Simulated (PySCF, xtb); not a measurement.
difluoro(methoxymethyl)borane (C2H5BF2O), SMILES C(B(F)F)OC.

GFN2-xTB run with xtb 6.7.1 at its own geometry gives an orbital gap of 4.75 eV and a dipole moment of 3.06 D.

Geometry optimised at r2SCAN-D4/def2-SVP. Other conformers were not sampled.

**Question.** What does PySCF with PBE/def2-TZVP give? (Estimate from the structure and the level; the computed values follow.)

**Answer.** gap 5.39 eV (levels -6.20 and -0.81 eV), dipole 2.22 D.
